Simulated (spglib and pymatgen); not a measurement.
```yaml
crystal:
  lattice:
    - [-2.08980, 3.35642, 6.74824]
    - [2.08980, -3.35642, 6.74824]
    - [2.08980, 3.35642, -6.74824]
  atoms:
    - { symbol: Er, position: [0.50000, 0.00000, 0.50000] }
    - { symbol: Er, position: [0.87115, 0.87115, 0.00000] }
    - { symbol: Er, position: [0.12885, 0.12885, 0.00000] }
    - { symbol: Fe, position: [0.85537, 0.67452, 0.18085] }
    - { symbol: Fe, position: [0.14463, 0.32548, 0.81915] }
    - { symbol: Fe, position: [0.49367, 0.67452, 0.81915] }
    - { symbol: Fe, position: [0.50633, 0.32548, 0.18085] }
    - { symbol: Ge, position: [0.27923, 0.77923, 0.50000] }
    - { symbol: Ge, position: [0.72077, 0.22077, 0.50000] }
    - { symbol: Ge, position: [0.19573, 0.50000, 0.69573] }
    - { symbol: Ge, position: [0.80427, 0.50000, 0.30427] }
```

Question: Write the same structure as an XYZ file.

Answer: 
```xyz
11
Lattice="-2.0898 3.3564 6.7482 2.0898 -3.3564 6.7482 2.0898 3.3564 -6.7482" Properties=species:S:1:pos:R:3 pbc="T T T"
Er     0.0000     3.3564     0.0000
Er     0.0000     0.0000    11.7575
Er     0.0000     0.0000     1.7390
Fe     0.0000     1.2140     9.1036
Fe     2.0898     2.1424    -2.3554
Fe     2.0898     2.1424     2.3554
Fe     0.0000     1.2140     4.3928
Ge     2.0898     0.0000     3.7686
Ge     0.0000     3.3564     2.9796
Ge     2.0898     1.3139     0.0000
Ge     0.0000     2.0425     6.7482
```

The structure is the DFT-relaxed one (GGA, GGA+U or r2SCAN) of Materials Project entry mp-1103481. Worked out with spglib and pymatgen to 0.01 Å.
